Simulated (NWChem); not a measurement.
Species: C$_{2}$H$_{5}$NOSi; SMILES [SiH2]1OCN=C1

```xyz
10

C      1.2980    -0.2878     0.0000
N      0.6293    -1.3745     0.0000
C     -0.7972    -1.1902     0.0000
O     -1.1896     0.1618     0.0000
Si     0.1265     1.2009     0.0000
H      2.3954    -0.3486     0.0000
H     -1.2075    -1.7013     0.8903
H     -1.2075    -1.7013    -0.8903
H      0.1777     2.0670    -1.2137
H      0.1777     2.0670     1.2137
```
Atoms are numbered in this order, from 1.

Results from NWChem. Coordinates come from a PBE0/def2-SVP optimisation. Vertical excitations in the gas phase; the lowest state need not have the same character in each row.

```json
[
 {"level": "PBE/def2-SVP, TDA", "lowest excitation, singlet (eV)": "4.58", "oscillator strength of that lowest state": "0.000", "lowest state with f > 0.02, singlet (eV)": "4.99", "oscillator strength of that bright state": "0.058", "orbital gap (eV)": "4.12"},
 {"level": "B3LYP/def2-SVP, TDA", "lowest excitation, singlet (eV)": "4.71", "oscillator strength of that lowest state": "0.000", "lowest state with f > 0.02, singlet (eV)": "5.97", "oscillator strength of that bright state": "0.084", "orbital gap (eV)": "6.19"},
 {"level": "Hartree-Fock/def2-SVP, CIS", "lowest excitation, singlet (eV)": "5.20", "oscillator strength of that lowest state": "0.000", "lowest state with f > 0.02, singlet (eV)": "8.24", "oscillator strength of that bright state": "0.413", "orbital gap (eV)": "14.43"},
 {"level": "CAM-B3LYP/def2-SVP, TDA", "lowest excitation, singlet (eV)": "4.77", "oscillator strength of that lowest state": "0.000", "lowest state with f > 0.02, singlet (eV)": "6.67", "oscillator strength of that bright state": "0.121", "orbital gap (eV)": "9.32"}
]
```
